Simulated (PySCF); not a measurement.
Gas-phase reaction: 3 Si + 4 C3H6 (propylene) ⇌ 3 CH3SiH + 3 C3H4 (allene)

Energies from PySCF, thermal terms from the rigid-rotor harmonic-oscillator model, ideal gas at 1 bar. † marks an energy on the PBE0/def2-TZVP geometry and frequencies. MP2 and CCSD(T) freeze the core. Open shells (unrestricted): Si (multiplicity 3, electronic degeneracy 9); the rest are closed-shell singlets. Spin-orbit splitting is ignored; it lowers the true energy and changes the entropy of Si. CH3SiH: computed as isolated molecules; such fragments, hydroxides, amides, oligomers or adducts are transient or little studied in the gas. MP2 isn't extrapolated to the basis-set limit; its ΔH°(298 K) is -104.3 kJ in def2-SVP and -191.8 kJ in def2-TZVPP. CCSD(T) isn't extrapolated to the basis-set limit; its ΔH°(298 K) is -123.4 kJ in def2-SVP and -209.2 kJ in def2-TZVPP. The harmonic model lacks anharmonicity and excited electronic states, which grow with temperature; levels with a mode under 35 cm⁻¹ are left out. Internal rotation in C3H6 (propylene), CH3SiH is treated as a harmonic vibration of one conformer, which makes the entropy rough.

ΔH° and ΔS° at 298 K: BLYP/def2-TZVP† -310 kJ, -53 J/K; CCSD(T)/def2-SVP† -123 kJ, -53 J/K; CCSD(T)/def2-TZVPP† -209 kJ, -53 J/K; MP2/def2-SVP† -104 kJ, -53 J/K; MP2/def2-TZVPP† -192 kJ, -53 J/K; PBE/def2-TZVP† -284 kJ, -53 J/K.

With the heat capacities included, give log10 K (1 bar) at 800, 1000, 1800, 2000, 2500 K from BLYP/def2-TZVP†, CCSD(T)/def2-SVP†, CCSD(T)/def2-TZVPP†, MP2/def2-SVP†, MP2/def2-TZVPP†, PBE/def2-TZVP†.


| T (K) | BLYP/def2-TZVP† | CCSD(T)/def2-SVP† | CCSD(T)/def2-TZVPP† | MP2/def2-SVP† | MP2/def2-TZVPP† | PBE/def2-TZVP† |
|---|---|---|---|---|---|---|
| 800 | 18.0 | 5.8 | 11.4 | 4.6 | 10.3 | 16.3 |
| 1000 | 14.1 | 4.4 | 8.9 | 3.4 | 8.0 | 12.8 |
| 1800 | 7.2 | 1.8 | 4.3 | 1.3 | 3.8 | 6.5 |
| 2000 | 6.4 | 1.5 | 3.7 | 1.0 | 3.3 | 5.7 |
| 2500 | 4.8 | 0.9 | 2.6 | 0.5 | 2.3 | 4.2 |
